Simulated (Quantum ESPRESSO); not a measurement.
**Rb₂AlTlH₆: field gradients at the nuclei**

```yaml
crystal:
  lattice:
    - [0.00000, 4.34337, 4.34337]
    - [4.34337, 0.00000, 4.34337]
    - [4.34337, 4.34337, 0.00000]
  atoms:
    - { symbol: Rb, position: [0.25000, 0.25000, 0.25000] }
    - { symbol: Rb, position: [0.75000, 0.75000, 0.75000] }
    - { symbol: Al, position: [0.50000, 0.50000, 0.50000] }
    - { symbol: Tl, position: [0.00000, 0.00000, 0.00000] }
    - { symbol: H, position: [0.29416, 0.70584, 0.70584] }
    - { symbol: H, position: [0.70584, 0.29416, 0.29416] }
    - { symbol: H, position: [0.70584, 0.29416, 0.70584] }
    - { symbol: H, position: [0.29416, 0.70584, 0.29416] }
    - { symbol: H, position: [0.70584, 0.70584, 0.29416] }
    - { symbol: H, position: [0.29416, 0.29416, 0.70584] }
```
Geometry: a computed entry of the Materials Project; it was not checked against measured cells. It is Rb2AlTlH6 in Fm-3m; whether this form has been observed was not checked. Stability against distortions was not tested.

Computed: field gradients by PBE PAW (JTH datasets; density from pw.x of a modified build of Quantum ESPRESSO, gradients reconstructed from it by a script), 30 Ha, k-mesh 5×5×5 through Γ.

```json
[
 {"site": "Rb (atoms 1, 2)", "site symmetry": "-43m", "Vzz (10²¹ V/m²)": "0", "η_Q": "–", "∣C_Q∣ (MHz)": "0 (⁸⁵Rb)"},
 {"site": "Al (atom 3)", "site symmetry": "m-3m", "Vzz (10²¹ V/m²)": "0", "η_Q": "–", "∣C_Q∣ (MHz)": "0 (²⁷Al)"},
 {"site": "Tl (atom 4)", "site symmetry": "m-3m", "Vzz (10²¹ V/m²)": "0", "η_Q": "–", "∣C_Q∣ (MHz)": "–"},
 {"site": "H (atoms 5, 6, 7, 8, 9, 10)", "site symmetry": "4mm", "Vzz (10²¹ V/m²)": "0.52", "η_Q": "0.00", "∣C_Q∣ (MHz)": "0.036 (²H)"}
]
```

Quadrupole moments taken as inputs (sizes, barn, from the tables of PySCF and pymatgen): ⁸⁵Rb 0.276, ²⁷Al 0.1466, ²H 0.00286.

Principal values are ordered |Vxx| ≤ |Vyy| ≤ |Vzz|, η = (Vxx − Vyy)/Vzz, and C_Q = eQVzz/h is given by its size. Cores are frozen. Against all-electron runs on small test molecules, this scheme's |Vzz| missed by −3 to +1 % on H.
